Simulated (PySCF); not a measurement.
Gas-phase reaction: C₂F₄ + F₂ = 2 CF₃

Energies from PySCF (xtb for GFN2), thermal terms from the rigid-rotor harmonic-oscillator model, ideal gas at 1 bar. 'Table' is the NASA 1993 thermochemical table (part measured, part estimated). After a fit of one offset per element over all species, the range-separated, M06-2X, PBE0/def2-QZVP and CCSD(T)/def2-TZVPP enthalpies, where run, lie to one side of the table for C₂F₄ (-34 kJ/mol): a fault of the table's entry, another state or a shared error of the levels is possible; this was not checked at source. † marks an energy on the PBE0/def2-TZVP geometry and frequencies; other levels use their own. CCSD(T) freezes the core. 6-31G* has spherical d functions here. Open shells (unrestricted): CF₃ (multiplicity 2); the rest are closed-shell singlets. GFN2 has no spin-polarisation term. CCSD(T) isn't extrapolated to the basis-set limit. The table's entry may be an old estimate for C₂F₄, CF₃ (not checked at source).

```tsv
level	ΔH°(298 K), kJ
table	-282.0
CCSD(T)/def2-TZVPP†	(withheld)
GFN2-xTB	-61.5
HF/6-31G*	(withheld)
PBE/def2-SVP	-264.7
ωB97X-V/def2-TZVP†	(withheld)
```

**Question.** Fill in the missing entries.

**Answer.** 
- CCSD(T)/def2-TZVPP†, ΔH°(298 K), kJ: -271.4
- HF/6-31G*, ΔH°(298 K), kJ: -448.0
- ωB97X-V/def2-TZVP†, ΔH°(298 K), kJ: -280.4
